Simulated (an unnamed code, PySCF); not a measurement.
The pair A = PH3 (SMILES P) (first 4 atoms), B = CHN (SMILES C#N); geometry from B3LYP-D3(BJ)/def2-TZVP.
(charge 0, multiplicity 1):
```xyz
7

P     -0.64710    -0.62450     0.24139
H      0.13738     0.54747     0.10941
H      0.47676    -1.48113     0.33871
H     -0.79517    -0.80731    -1.15685
C     -0.35210    -0.19089     3.63267
N      0.77224     0.00902     3.73431
H     -1.39688    -0.37783     3.52767
```

Correlated levels freeze the cores. CBS: X⁻³ extrapolation of the correlation energy, Hartree–Fock from the larger set.

Codes used: unnamed code (Gaussian orbitals); PySCF for the dispersion terms.

The monomers are drawn apart, rigid, along the line of their centres of mass. Counterpoise-corrected interaction energies (kcal/mol):

```tsv
level	R = 4.981 Å	R = 6.354 Å
PBE/def2-TZVPPD	-0.5344	-0.1927
PBE-D3(BJ)/def2-TZVPPD	-0.7449	-0.2429
wB97M-V/def2-TZVPPD	-0.6353	-0.2272
CCSD(T)/CBS(aug-cc-pV(D+d)Z, aug-cc-pV(T+d)Z)	-0.6413	-0.2321
```

R is the distance of the centres of mass. Find the local exponent m of E ∝ R⁻ᵐ between the two points.


m = ln(E₁/E₂)/ln(R₂/R₁): PBE/def2-TZVPPD 4.2; PBE-D3(BJ)/def2-TZVPPD 4.6; wB97M-V/def2-TZVPPD 4.2; CCSD(T)/CBS(aug-cc-pV(D+d)Z, aug-cc-pV(T+d)Z) 4.2. For scale, two fixed dipoles give m = 3, dipole and quadrupole 4, quadrupoles 5, and dispersion or dipole-induced dipole 6 at long range; at these distances several terms mix, and what is left of overlap and damping shifts m, so it need not match one of them.

The unnamed code is a quantum-chemistry and plane-wave program.
